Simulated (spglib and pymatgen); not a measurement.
An unreduced description of a crystal follows.

```
CELL_PARAMETERS angstrom
      3.27916    -2.24312    -4.20810
      8.82189    -3.76204    -3.52731
      4.46322    -7.54325    -3.97121
ATOMIC_POSITIONS crystal
  Cu 0.24148 0.79624 0.98635
  O  0.96780 0.52256 0.26003
  O  0.32902 0.59635 0.29859
  O  0.15394 0.99613 0.67411
  O  0.51516 0.06992 0.71267
  O  0.41711 0.10848 0.18624
  O  0.06585 0.48400 0.78646
  Os 0.74148 0.29624 0.48635
  Sr 0.49148 0.54624 0.73635
  Sr 0.99148 0.04624 0.23635
```

Q: Find the space group, the conventional cell and the occupied Wyckoff positions.

A: Tetragonal, point group 4/m, Pearson symbol tI20; the primitive cell holds 10 atoms. Sites, in one of the equivalent choices of origin:

Space group I4/m (No. 87); a = b = 5.4359 Å, c = 8.6528 Å, α = β = γ = 90.00°

```csv
atom,site,symmetry,x,y,z
Sr,4d,-4..,0.0000,0.5000,0.2500
Cu,2a,4/m..,0.0000,0.0000,0.0000
Os,2b,4/m..,0.0000,0.0000,0.5000
O,4e,4..,0.0000,0.0000,0.2737
O,8h,m..,0.1999,0.3122,0.0000
```

Structure: Materials Project mp-546295, relaxed with DFT. (spglib and pymatgen; tolerance 0.01 Å.)
